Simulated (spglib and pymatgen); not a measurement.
Space group Pnma (No. 62); a = 5.931 Å, b = 3.536 Å, c = 6.849 Å, α = β = γ = 90.00°

```
atom  site  symmetry       x       y       z
----  ----  --------  ------  ------  ------
Mn      4c       .m.  0.0291  0.2500  0.8282
Si      4c       .m.  0.2626  0.2500  0.1288
Ni      4c       .m.  0.1416  0.2500  0.4398
```

List the spots of the zero-order Laue zone for the beam along [011].

one of each Friedel pair, out to 0.90 1/Å (kinematic intensities, thin crystal, no double diffraction; above 0.5 % of the strongest):

```csv
hkl,g (1/Å),d (Å),I (%)
1 1 -1,0.360,2.776,0.9
1 -1 1,0.360,2.776,0.9
2 1 -1,0.464,2.157,100
2 -1 1,0.464,2.157,100
3 1 -1,0.598,1.673,11
3 -1 1,0.598,1.673,11
0 2 -2,0.637,1.571,0.7
400,0.674,1.483,3.5
2 2 -2,0.720,1.388,8.8
2 -2 2,0.720,1.388,8.8
4 1 -1,0.746,1.341,7.2
4 -1 1,0.746,1.341,7.2
3 2 -2,0.813,1.230,28
3 -2 2,0.813,1.230,28
5 1 -1,0.901,1.110,35
5 -1 1,0.901,1.110,35
```

Coordinates from mp-20949 of the Materials Project (computed, not measured). Worked out with spglib and pymatgen to 0.01 Å.
